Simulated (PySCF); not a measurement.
C2HN2, charge +1, singlet, at a GFN2-xTB geometry. Base run: M062X/6-31G*, TDA (PySCF).

Here is a job for PySCF.
```python
from pyscf import gto, scf, dft, tdscf

mol = gto.Mole()
mol.atom = '''
    N    -0.00000000   -0.00000000   -1.72377580
    C    -0.00000000   -0.00000000   -0.57867697
    C     0.00000000    0.00000000    0.78803338
    N     0.00000000    0.00000000    1.93512773
    H    -0.00000000   -0.00000000   -2.73560202
'''
mol.basis = '6-31g*'
mol.charge = 1
mol.verbose = 4
mol.build()

mf = dft.RKS(mol)
mf.xc = 'm062x'
mf.kernel()
td = mf.TDA()
td.nstates = 5
td.kernel()
td.analyze()
```

Variants of this job, named by their change:

```json
[
 {"change": "base", "first excitation (eV)": "5.12", "oscillator strength of the first": "0.000", "second (eV)": "5.97", "core-seconds (rough)": "50"},
 {"change": "functional = blyp", "first excitation (eV)": "5.34", "oscillator strength of the first": "0.000", "second (eV)": "5.51", "core-seconds (rough)": "30"},
 {"change": "guess vectors = 13 for 5 states", "first excitation (eV)": "5.12", "oscillator strength of the first": "0.000", "second (eV)": "5.97", "core-seconds (rough)": "60"},
 {"change": "functional = hf", "first excitation (eV)": "5.44", "oscillator strength of the first": "0.000", "second (eV)": "5.78", "core-seconds (rough)": "3"},
 {"change": "functional = lc_wpbe", "first excitation (eV)": "5.63", "oscillator strength of the first": "0.000", "second (eV)": "5.94", "core-seconds (rough)": "30"},
 {"change": "functional = wb97x", "first excitation (eV)": "5.56", "oscillator strength of the first": "0.000", "second (eV)": "5.83", "core-seconds (rough)": "30"},
 {"change": "nstates = 10", "first excitation (eV)": "5.12", "oscillator strength of the first": "0.000", "second (eV)": "5.97", "core-seconds (rough)": "80"},
 {"change": "nstates = 2", "first excitation (eV)": "5.12", "oscillator strength of the first": "0.000", "second (eV)": "5.97", "core-seconds (rough)": "40"},
 {"change": "conv_tol = 1e-3", "first excitation (eV)": "5.12", "oscillator strength of the first": "0.000", "second (eV)": "5.97", "core-seconds (rough)": "60"},
 {"change": "functional = bhandhlyp", "first excitation (eV)": "5.44", "oscillator strength of the first": "0.000", "second (eV)": "5.69", "core-seconds (rough)": "20"},
 {"change": "functional = pbe0", "first excitation (eV)": "5.44", "oscillator strength of the first": "0.000", "second (eV)": "5.71", "core-seconds (rough)": "20"}
]
```

An iterative solver can miss low states, so a row lists the states that it found.
